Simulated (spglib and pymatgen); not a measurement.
Space group C2/c (No. 15); a = 16.0883 Å, b = 4.9589 Å, c = 5.5048 Å, α = γ = 90.00°, β = 91.70°

| atom | site | symmetry | x | y | z |
|---|---|---|---|---|---|
| Re | 8f | 1 | 0.1813 | 0.2330 | 0.3906 |
| Sb | 4e | 2 | 0.0000 | 0.6955 | 0.2500 |
| O | 8f | 1 | 0.0688 | 0.4121 | 0.4267 |
| O | 8f | 1 | 0.1400 | 0.0290 | 0.1138 |
| O | 8f | 1 | 0.2848 | 0.0234 | 0.3275 |

Question: Generate every atomic position in the conventional cell.

Answer: 36 atoms, in fractional coordinates:

```tsv
atom	x	y	z
Re	0.1813	0.2330	0.3906
Re	0.1813	0.7670	0.8906
Re	0.3187	0.2670	0.6094
Re	0.3187	0.7330	0.1094
Re	0.6813	0.2670	0.8906
Re	0.6813	0.7330	0.3906
Re	0.8187	0.2330	0.1094
Re	0.8187	0.7670	0.6094
Sb	0.0000	0.3045	0.7500
Sb	0.0000	0.6955	0.2500
Sb	0.5000	0.1955	0.2500
Sb	0.5000	0.8045	0.7500
O	0.0688	0.4121	0.4267
O	0.0688	0.5879	0.9267
O	0.4312	0.0879	0.5733
O	0.4312	0.9121	0.0733
O	0.5688	0.0879	0.9267
O	0.5688	0.9121	0.4267
O	0.9312	0.4121	0.0733
O	0.9312	0.5879	0.5733
O	0.1400	0.0290	0.1138
O	0.1400	0.9710	0.6138
O	0.3600	0.4710	0.8862
O	0.3600	0.5290	0.3862
O	0.6400	0.4710	0.6138
O	0.6400	0.5290	0.1138
O	0.8600	0.0290	0.3862
O	0.8600	0.9710	0.8862
O	0.2152	0.4766	0.6725
O	0.2152	0.5234	0.1725
O	0.2848	0.0234	0.3275
O	0.2848	0.9766	0.8275
O	0.7152	0.0234	0.1725
O	0.7152	0.9766	0.6725
O	0.7848	0.4766	0.8275
O	0.7848	0.5234	0.3275
```

Coordinates from mp-15910 of the Materials Project (computed, not measured). By spglib and pymatgen, symprec 0.01 Å.
